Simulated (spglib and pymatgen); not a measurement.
A powder of Mg3Au13 is tetragonal.

Simulated powder pattern, Cu Kα1, λ = 1.54056 Å (kinematic, ideal powder, no thermal factors, no anomalous dispersion; the 18 strongest lines at most, above 1 %, up to 2θ = 90°):

```csv
2θ (°),I/Imax (%)
5.29,7.1
21.27,4.0
22.42,8.3
27.08,4.2
30.99,3.2
34.69,3.5
37.89,100
43.32,17
44.39,32
49.72,1.8
50.28,2.0
52.78,1.4
57.53,1.7
63.76,22
64.59,11
75.86,13
77.39,26
80.98,12
```

Question: Assign Miller indices and find the cell.

Answer: Centring P, a = b = 4.0781 Å, c = 16.6972 Å, α = β = γ = 90.00°. Lines: 5.29° (001), 21.27° (004), 22.42° (101), 27.08° (103), 30.99° (110), 34.69° (105), 37.89° (114), 43.32° (008), 44.39° (200), 49.72° (204), 50.28° (211), 52.78° (213), 57.53° (215), 63.76° (208), 64.59° (220), 75.86° (1 1 12), 77.39° (314), 80.98° (228). The structure behind the pattern has space group P4mm (No. 99); the lines alone need not fix it.

Structure: Materials Project mp-1222172, relaxed with DFT. (spglib and pymatgen; tolerance 0.01 Å.)
